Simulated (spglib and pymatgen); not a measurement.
Zr4GeSb7: monoclinic, a = 7.3301 Å, b = 3.9884 Å, c = 9.6620 Å, α = 90.00°, β = 90.43°, γ = 90.00°.

### Question
Compute d for (302) and (131) and their interplanar angle.

### Answer
d(302) = 2.174 Å, d(131) = 1.296 Å, angle between normals 77.3°; both lie in the zone [-6 -1 9].

### Question
Compute d for (301) and (0 -2 3) and their interplanar angle.

### Answer
d(301) = 2.365 Å, d(0 -2 3) = 1.695 Å, angle between normals 82.4°; both lie in the zone [2 -9 -6].

### Question
Give the spacings of the planes (-1 1 1) and (310) and the angle between them.

### Answer
d(-1 1 1) = 3.297 Å, d(310) = 2.083 Å, angle between normals 87.1°; both lie in the zone [-1 3 -4].

The structure is the DFT-relaxed one (GGA, GGA+U or r2SCAN) of Materials Project entry mp-1215353. Worked out with spglib and pymatgen to 0.01 Å.
